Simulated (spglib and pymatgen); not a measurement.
# Cs2Sb2OF10 structure problem

Space group P2/c (No. 13); a = 7.5968 Å, b = 5.4652 Å, c = 14.2733 Å, α = γ = 90.00°, β = 100.60°

```
atom  site  symmetry       x       y       z
----  ----  --------  ------  ------  ------
Cs      4g         1  0.2346  0.4095  0.4072
Sb      4g         1  0.2938  0.0168  0.6665
O       2f         2  0.5000  0.1298  0.2500
F       4g         1  0.1521  0.2683  0.1835
F       4g         1  0.4196  0.6931  0.1381
F       4g         1  0.2103  0.1660  0.7728
F       4g         1  0.0863  0.1512  0.5835
F       4g         1  0.3591  0.1394  0.0557
```

Question: Which lines does a powder of this crystal give with Cu Kα radiation (λ = 1.54184 Å)?

Answer: Simulated powder pattern, Cu Kα, λ = 1.54184 Å (kinematic, ideal powder, no thermal factors, no anomalous dispersion; the 30 strongest lines at most, above 1 %, up to 2θ = 90°):

```csv
2θ (°),d (Å),I/Imax (%),hkl
20.44,4.344,11,(-1 1 1)
20.60,4.311,26,(012)
22.62,3.931,100,(-1 1 2)
23.83,3.734,48,(200)
24.99,3.563,59,(112)
25.06,3.553,5.6,(013)
25.39,3.507,18,(004)
26.00,3.426,21,(-1 0 4)
30.07,2.971,18,(104)
31.63,2.829,9.0,(-2 0 4)
32.77,2.733,5.5,(020)
33.41,2.682,6.6,(021)
33.48,2.677,13,(212)
35.15,2.553,12,(-1 2 1)
36.02,2.493,13,(-1 1 5)
37.29,2.411,12,(213)
38.14,2.359,5.6,(023)
39.71,2.270,14,(-3 1 2)
39.79,2.265,6.8,(310)
40.72,2.216,6.2,(-2 2 1)
40.93,2.205,9.8,(220)
42.03,2.150,14,(016)
42.31,2.136,6.4,(-1 2 4)
44.01,2.057,7.4,(312)
44.96,2.016,18,(-2 1 6)
45.07,2.011,5.9,(124)
46.19,1.965,7.6,(-2 2 4)
51.27,1.782,7.0,(-1 0 8)+(224)
52.59,1.740,6.9,(216)
56.03,1.641,5.7,(108)
```

Coordinates from mp-572332 of the Materials Project (computed, not measured). Worked out with spglib and pymatgen to 0.01 Å.
